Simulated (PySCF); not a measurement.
Gas-phase reaction: BH + BF3 + HF → 2 BHF2

Method: PySCF energies (xtb for GFN2) plus ideal-gas RRHO corrections (1 bar). 'Table' is the NASA 1993 thermochemical table (part measured, part estimated). † marks an energy on the PBE0/def2-TZVP geometry and frequencies; other levels use their own. MP2 freezes the core. All species are closed-shell singlets. B3LYP is the form with VWN-RPA correlation. MP2 isn't extrapolated to the basis-set limit; its ΔH°(298 K) is -552.2 kJ in def2-SVP and -527.7 kJ in def2-TZVPP. The harmonic model lacks anharmonicity and excited electronic states, which grow with temperature; levels with a mode under 35 cm⁻¹ are left out. The table's entry may be an old estimate for BH, BHF2 (not checked at source).

ΔH° and ΔS° at 298 K: table -502 kJ, -112 J/K; B3LYP/def2-TZVP† -535 kJ, -111 J/K; GFN2-xTB -640 kJ, -111 J/K; MP2/def2-SVP† -552 kJ, -111 J/K.

With the heat capacities included, give log10 K at 800, 1000, 1200, 1800, 2000 K for each.


```
T (K)  table  B3LYP/def2-TZVP†  GFN2-xTB  MP2/def2-SVP†
-----  -----  ----------------  --------  -------------
800     26.6              28.8      35.8           30.0
1000    20.0              21.8      27.3           22.7
1200    15.6              17.1      21.7           17.8
1800     8.2               9.3      12.4            9.8
2000     6.8               7.7      10.6            8.2
```
Ten kJ in ΔG° is worth 0.65 decades in K at 800 K and 0.26 at 2000 K. Holding ΔH° and ΔS° at their 298 K values would give 7.3 (table), 8.2 (B3LYP/def2-TZVP†), 10.9 (GFN2-xTB) at 2000 K.
